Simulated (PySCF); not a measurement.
Gas-phase reaction: 2 AlH₂Cl + H₂ ⇌ 2 AlH₃ + 2 Cl

Energies from PySCF, thermal terms from the rigid-rotor harmonic-oscillator model, ideal gas at 1 bar. † marks an energy on the PBE0/def2-TZVP geometry and frequencies. CCSD(T) freezes the core. Open shells (unrestricted): Cl (multiplicity 2); the rest are closed-shell singlets. Spin-orbit splitting is ignored; it lowers the true energy and changes the entropy of Cl. AlH₂Cl, AlH₃: computed as isolated molecules; such fragments, hydroxides, amides, oligomers or adducts are transient or little studied in the gas. CCSD(T) isn't extrapolated to the basis-set limit.

BLYP/def2-TZVP† gives ΔH°(298 K) = 704 kJ.

Task: What do CCSD(T)/def2-TZVPP†, LDA/def2-TZVP†, ωB97M-V/def2-TZVP† give?

Result: CCSD(T)/def2-TZVPP†: 715 kJ; LDA/def2-TZVP†: 820 kJ; ωB97M-V/def2-TZVP†: 741 kJ. For scale, ΔH°(298 K) is 704 kJ at this level, 741 kJ at ωB97M-V/def2-TZVP†, and runs from 553 to 820 kJ over the 20 levels computed.
